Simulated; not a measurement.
Spin states of F2Mo (SMILES [F][Mo][F]), each relaxed at B3LYP-D3(BJ)/def2-TZVP; lowest solutions found, singlets restricted, no spin–orbit coupling, no relativity up to Kr.
Multiplicity 5 (charge 0, multiplicity 5):
```xyz
3

Mo     0.3701     0.2377     0.1550
F     -0.4140     1.1949    -1.2629
F      0.0108    -1.3851     1.0376
```
Multiplicity 1 (charge 0, multiplicity 1):
```csv
atom,x (Å),y (Å),z (Å)
Mo,0.2639,0.1760,0.1052
F,-0.3630,1.2338,-1.2459
F,0.0659,-1.3624,1.0704
```

Codes used: the program with Gaussian orbitals. Values without a source in brackets are computed. In def2 rows elements past Kr take small-core potentials, without spin–orbit coupling.

The energy of multiplicity 1 less that of multiplicity 5 (kcal/mol) and the share of exact exchange:

| functional | exact exchange (%) | value |
|---|---|---|
| PBE/def2-TZVPP | 0 | 43.89 |
| PBE0/def2-TZVPP | 25 | 51.60 |
| BLYP/def2-TZVPP | 0 | 34.37 |
| B3LYP/def2-TZVPP | 20 | 40.02 |
| BHLYP/def2-TZVPP | 50 | 47.21 |
| r2SCAN/def2-TZVPP | 0 | 55.61 |
| r2SCANh/def2-TZVPP | 10 | 57.69 |

Task: Take the value as linear in the share of exact exchange along PBE and PBE0. Give the slope, say whether the sign turns, and set the other functionals against that line.

Result: 
Slope: (51.60 − (43.89))/2.5 = 3.09 kcal/mol for each 10 %. The line keeps its sign from 0 to 100 %. At 50 % it gives 59.3 kcal/mol. The LYP pair gives (47.21 − (34.37))/5 = 2.57 for each 10 %. BHLYP, at 50 %, lies -12.1 from the PBE line. B3LYP, at 20 %, lies -10.0 from the PBE line. r2SCAN, with none, stands 11.7 from PBE. The r2SCAN pair gives 2.08 for 10 %.
